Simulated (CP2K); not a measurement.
2-trifluoromethylimidazole has these distinct N atoms: N6 (bonded to 2 C) and N9 (bonded to 2 C and H).

```xyz
12

F     2.2703    0.9757    0.6272
C     1.8535   -0.1978    0.0469
F     2.3592   -1.2026    0.8094
F     2.4498   -0.2932   -1.1773
C     0.3603   -0.2098   -0.0465
N    -0.3671   -1.1968   -0.5409
C    -1.6701   -0.7589   -0.4515
C    -1.7228    0.5097    0.0942
N    -0.4147    0.8512    0.3514
H    -2.4974   -1.3756   -0.7863
H    -2.5445    1.1787    0.3195
H    -0.0765    1.7195    0.7539
```

Their partial N K spectra (CP2K XAS_TDP, all-electron GAPW, PBEh(45%), aug-cc-pVDZ, TDA, GW2X-corrected core level, no relativity) are given in random order, each times the number of alike atoms.

Gaussian full width 0.5 eV, oscillator strength per eV, alike atoms added, rows of zeros left out:

| E (eV) | curve 1 | curve 2 |
| --- | --- | --- |
| 399.75 | 0.001 | 0.000 |
| 400.00 | 0.013 | 0.000 |
| 400.25 | 0.067 | 0.000 |
| 400.50 | 0.088 | 0.000 |
| 400.75 | 0.030 | 0.000 |
| 401.00 | 0.003 | 0.000 |
| 402.25 | 0.000 | 0.001 |
| 402.50 | 0.000 | 0.014 |
| 402.75 | 0.000 | 0.055 |
| 403.00 | 0.000 | 0.055 |
| 403.25 | 0.001 | 0.014 |
| 403.50 | 0.004 | 0.001 |
| 403.75 | 0.005 | 0.000 |
| 404.00 | 0.002 | 0.000 |
| 404.25 | 0.001 | 0.002 |
| 404.50 | 0.001 | 0.016 |
| 404.75 | 0.004 | 0.028 |
| 405.00 | 0.004 | 0.012 |
| 405.25 | 0.002 | 0.001 |
| 405.50 | 0.001 | 0.000 |
| 405.75 | 0.002 | 0.000 |
| 406.00 | 0.003 | 0.000 |
| 406.25 | 0.010 | 0.001 |
| 406.50 | 0.025 | 0.005 |
| 406.75 | 0.028 | 0.015 |
| 407.00 | 0.023 | 0.015 |
| 407.25 | 0.016 | 0.016 |
| 407.50 | 0.022 | 0.037 |
| 407.75 | 0.033 | 0.043 |
| 408.00 | 0.022 | 0.025 |
| 408.25 | 0.008 | 0.032 |
| 408.50 | 0.007 | 0.030 |
| 408.75 | 0.008 | 0.015 |
| 409.00 | 0.005 | 0.007 |
| 409.25 | 0.010 | 0.005 |
| 409.50 | 0.020 | 0.009 |
| 409.75 | 0.015 | 0.012 |
| 410.00 | 0.009 | 0.009 |

**Question.** Which curve belongs to which atom?

Curve 1: N6 (bonded to 2 C), leading line at 400.43 eV (f = 0.050 an atom), ionisation energy 405.86 eV, term value 5.43 eV. Curve 2: N9 (bonded to 2 C and H), leading line at 402.87 eV (f = 0.035 an atom), ionisation energy 407.84 eV, term value 4.97 eV. The leading line of an atom is its first one with 35 % of the strongest within 2.5 eV of its lowest line over the strength cut. A line lies at the core ionisation energy, which rises as an atom loses charge to its neighbours or to a π system, less the term value, which is large for a low π* or σ* orbital with weight on that atom.

Measured cost: 37 s on 2 threads of Arm Neoverse V2, shared host (CP2K, core-level spectrum, PBEh(45%), all-electron, C4H3F3N2, 12 atoms, basis aug-cc-pVDZ).

[Banner, clock and machine lines of the logs are left out without a mark of their own.]

[Logs are printed without paths, hosts, clocks, repeated set-up lines and the standing remarks that a program may print on its own settings, such as how far it seeks lower states.]

[Hosts, paths, dates, database ids (printed as entryN), source tags and the programs' standing remarks are cut or masked in the printed files.]
